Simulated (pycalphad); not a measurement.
## Effect of Li content in Mg-Cu-Li

Source of the numbers: pycalphad with the COST 507 light-alloy database (1999); pressure 1 atm. These are 1990s assessments: newer ones move some temperatures and phases. The system is extrapolated from its subsystems; higher-order compounds may be missing. Phase fractions are per mole of atoms.

**Question.** One of these alloys has its liquidus at 858 K, its solidus at 775 K, and holds HCP_A3 0.90, CUMG2 0.10 at 490 K. Which?
A) Mg-3.21Cu-10.41Li (at.%)
B) Mg-3.21Cu-6.94Li (at.%)
C) Mg-3.21Cu-13.88Li (at.%)
D) Mg-3.21Cu-20.82Li (at.%)

**Answer.** C, Mg-3.21Cu-13.88Li (at.%). The others: Mg-3.21Cu-6.94Li (at.%), liquidus 878, solidus 768; Mg-3.21Cu-10.41Li (at.%), liquidus 869, solidus 771; Mg-3.21Cu-20.82Li (at.%), liquidus 840, solidus 776

Database names, with the compositions (at.%) that they take in these runs: CUMG2: Mg 67 Cu 33. HCP_A3 is hcp.
